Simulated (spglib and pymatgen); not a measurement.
**BiP3(PbO4)3 in Cc**

Space group Cc (No. 9); a = 10.587 Å, b = 14.959 Å, c = 9.133 Å, α = γ = 90.00°, β = 125.32°

```json
[
 {"atom": "Bi", "site": "4a", "symmetry": "1", "x": "0.1678", "y": "0.6659", "z": "0.4993"},
 {"atom": "P", "site": "4a", "symmetry": "1", "x": "0.1882", "y": "0.4371", "z": "0.3751"},
 {"atom": "P", "site": "4a", "symmetry": "1", "x": "0.0592", "y": "0.1899", "z": "0.6300"},
 {"atom": "P", "site": "4a", "symmetry": "1", "x": "0.2529", "y": "0.1282", "z": "0.2448"},
 {"atom": "Pb", "site": "4a", "symmetry": "1", "x": "0.4219", "y": "0.0730", "z": "0.9926"},
 {"atom": "Pb", "site": "4a", "symmetry": "1", "x": "0.3955", "y": "0.2502", "z": "0.6526"},
 {"atom": "Pb", "site": "4a", "symmetry": "1", "x": "0.0068", "y": "0.0028", "z": "0.3559"},
 {"atom": "O", "site": "4a", "symmetry": "1", "x": "0.2230", "y": "0.4240", "z": "0.2307"},
 {"atom": "O", "site": "4a", "symmetry": "1", "x": "0.2340", "y": "0.1679", "z": "0.7608"},
 {"atom": "O", "site": "4a", "symmetry": "1", "x": "0.0588", "y": "0.3738", "z": "0.3409"},
 {"atom": "O", "site": "4a", "symmetry": "1", "x": "0.4556", "y": "0.3751", "z": "0.1526"},
 {"atom": "O", "site": "4a", "symmetry": "1", "x": "0.2521", "y": "0.0939", "z": "0.0848"},
 {"atom": "O", "site": "4a", "symmetry": "1", "x": "0.1500", "y": "0.2137", "z": "0.1879"},
 {"atom": "O", "site": "4a", "symmetry": "1", "x": "0.4213", "y": "0.1543", "z": "0.4087"},
 {"atom": "O", "site": "4a", "symmetry": "1", "x": "0.1969", "y": "0.0524", "z": "0.3103"},
 {"atom": "O", "site": "4a", "symmetry": "1", "x": "0.0137", "y": "0.1807", "z": "0.4358"},
 {"atom": "O", "site": "4a", "symmetry": "1", "x": "0.1293", "y": "0.5361", "z": "0.3523"},
 {"atom": "O", "site": "4a", "symmetry": "1", "x": "0.0343", "y": "0.7127", "z": "0.1720"},
 {"atom": "O", "site": "4a", "symmetry": "1", "x": "0.3387", "y": "0.5782", "z": "0.0629"}
]
```

**Question.** Decompose the zone-centre vibrations into irreducible representations and say which are IR or Raman active.

**Answer.** Point group m, 38 atoms in the primitive cell, 114 modes. Γ = 57A' + 57A''. Acoustic: 2A' + A''. IR active: 55A' + 56A''. Raman active: 55A' + 56A''. Silent: none. (Labels as in phonopy's character tables, standard setting.)

Coordinates from mp-1227709 of the Materials Project (computed, not measured). By spglib and pymatgen, symprec 0.01 Å.
